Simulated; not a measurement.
The program is run on Y₂O₃ (Ia-3, 40 atoms in the cell), and the run fails. The aim is a self-consistent single point with DFT, LDA (PW92), plane waves, PAW files made with PBE.

Cell that was meant: a = 9.2916 Å, b = 9.2916 Å, c = 9.2916 Å, α = 109.47°, β = 109.47°, γ = 109.47°.

Part of the input:

```yaml
    - [5.36451600, -5.36451600, 5.36451600]
    - [5.36451600, 5.36451600, -5.36451600]
  atoms:
    - { symbol: Y, position_ang: [0.49999971, 0.49999971, 0.49999971] }
    - { symbol: Y, position_ang: [0.50000508, 0.00000000, -0.00000000] }
    - { symbol: Y, position_ang: [0.00000000, -0.00000000, 0.50000508] }
    - { symbol: Y, position_ang: [0.00000000, 0.50000508, -0.00000000] }
    - { symbol: Y, position_ang: [0.24999717, 0.71650622, 0.46649831] }
    - { symbol: Y, position_ang: [0.74999689, 0.78350366, 0.03350140] }
    - { symbol: Y, position_ang: [0.46649831, 0.24999717, 0.71650622] }
    - { symbol: Y, position_ang: [0.03350140, 0.74999689, 0.78350366] }
    - { symbol: Y, position_ang: [0.71650622, 0.46649831, 0.24999717] }
    - { symbol: Y, position_ang: [0.78350366, 0.03350140, 0.74999689] }
    - { symbol: Y, position_ang: [0.74999689, 0.28349858, 0.53350648] }
    - { symbol: Y, position_ang: [0.24999717, 0.21650114, 0.96650339] }
    - { symbol: Y, position_ang: [0.53350648, 0.74999689, 0.28349858] }
    - { symbol: Y, position_ang: [0.96650339, 0.24999717, 0.21650114] }
    - { symbol: Y, position_ang: [0.28349858, 0.53350648, 0.74999689] }
    - { symbol: Y, position_ang: [0.21650114, 0.96650339, 0.24999717] }
    - { symbol: O, position_ang: [0.53610291, 0.77369732, 0.54339865] }
    - { symbol: O, position_ang: [0.73029839, 0.99269832, 0.95660586] }
    - { symbol: O, position_ang: [0.76970076, 0.72630182, 0.26239994] }
    - { symbol: O, position_ang: [0.96390160, 0.50729546, 0.23759978] }
    - { symbol: O, position_ang: [0.54339865, 0.53610291, 0.77369732] }
    - { symbol: O, position_ang: [0.95660586, 0.73029839, 0.99269832] }
    - { symbol: O, position_ang: [0.26239994, 0.76970076, 0.72630182] }
    - { symbol: O, position_ang: [0.23759978, 0.96390160, 0.50729546] }
    - { symbol: O, position_ang: [0.77369732, 0.54339865, 0.53610291] }
    - { symbol: O, position_ang: [0.99269832, 0.95660586, 0.73029839] }
    - { symbol: O, position_ang: [0.72630182, 0.26239994, 0.76970076] }
    - { symbol: O, position_ang: [0.50729546, 0.23759978, 0.96390160] }
    - { symbol: O, position_ang: [0.46389652, 0.22630211, 0.45660078] }
    - { symbol: O, position_ang: [0.26970641, 0.00729574, 0.04339893] }
    - { symbol: O, position_ang: [0.23029867, 0.27369761, 0.73759949] }
    - { symbol: O, position_ang: [0.03609783, 0.49270397, 0.76239965] }
    - { symbol: O, position_ang: [0.45660078, 0.46389652, 0.22630211] }
    - { symbol: O, position_ang: [0.04339893, 0.26970641, 0.00729574] }
    - { symbol: O, position_ang: [0.73759949, 0.23029867, 0.27369761] }
    - { symbol: O, position_ang: [0.76239965, 0.03609783, 0.49270397] }
    - { symbol: O, position_ang: [0.22630211, 0.45660078, 0.46389652] }
```

Output (repeated stretches shortened):

```
WARN basis.ecutwfc = 420 eV, the default
WARN dft: RAYON_NUM_THREADS=1 ignored (pool sized by the plan → 1); use --threads N
Pseudopotentials: kind: paw
Pseudopotential: Y, paw, valence charge 11
Pseudopotential: O, paw, valence charge 6
Error: SCF: the overlap matrix is not positive definite, so this SCF or pass stopped before solving anything: energies and bands computed with it would not be physical. With PAW pseudopotential files every eigenvalue of that matrix must be above 0; at 6 of 6 k-points the lowest is not, and the worst, at k-point 4 (counted from zero), is -2.2e0 (as computed, with no allowance for rounding). The cause is the files, the structure or the cutoff, not the eigensolver. Where the projector spheres of two atoms overlap (a projector without an augmentation charge has none), move the closest atoms apart or use files with smaller projector spheres; norm-conserving files [...]
```

### Question
Read the log: what does the program object to, and what is the fix?

### Answer
The fault is this: fractional positions typed under position_ang; here the program stops on it instead of giving results. To fix it, make label and numbers agree, by changing either. The program stopped before any SCF iteration.

On the sound input: the starting cell was generated: these elements placed on a structure prototype, without a prior relaxation; it need not be a known phase or ordering of this composition. Its lattice was rescaled by a random factor within 2.5 % of one. With a pressure of about -11 GPa the cell is away from its equilibrium volume at this level.

Keys are those of the program.
